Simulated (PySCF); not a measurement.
Gas-phase reaction: 3 GaBr + 4 GaCl3 → GaBr3 + 6 GaCl2

Method: PySCF energies (xtb for GFN2) plus ideal-gas RRHO corrections (1 bar). † marks an energy on the PBE0/def2-TZVP geometry and frequencies; other levels use their own. CCSD(T) freezes the core. Open shells (unrestricted): GaCl2 (multiplicity 2); the rest are closed-shell singlets. GFN2 has no spin-polarisation term. Br, Ga: all electrons, no relativistic terms. GaCl2: computed as isolated molecules; such fragments, hydroxides, amides, oligomers or adducts are transient or little studied in the gas. CCSD(T) isn't extrapolated to the basis-set limit; its ΔH°(298 K) is 621.4 kJ in def2-SVP and 603.3 kJ in def2-TZVPP. The harmonic model lacks anharmonicity and excited electronic states, which grow with temperature; levels with a mode under 35 cm⁻¹ are left out. Soft modes under 120 cm⁻¹ make the harmonic entropy rough for GaBr3, GaCl2.

| level | ΔE electronic, kJ | ΔH°(298 K), kJ | ΔS°(298 K), J/K | ΔG°(1600 K), kJ |
|---|---|---|---|---|
| BLYP/def2-TZVP† | 556 | 550 | 117 | 377 |
| CCSD(T)/def2-SVP† | 627 | 621 | 117 | 448 |
| CCSD(T)/def2-TZVPP† | 609 | 603 | 117 | 430 |
| GFN2-xTB | 581 | 575 | 136 | 370 |
| HF/def2-TZVP† | 436 | 430 | 117 | 257 |
| PBE/def2-TZVP† | 542 | 536 | 117 | 363 |
| ωB97X-V/def2-TZVP† | 613 | 607 | 117 | 433 |
ΔH° is lowest at HF/def2-TZVP† and highest at CCSD(T)/def2-SVP†. No reference value is set beside these.
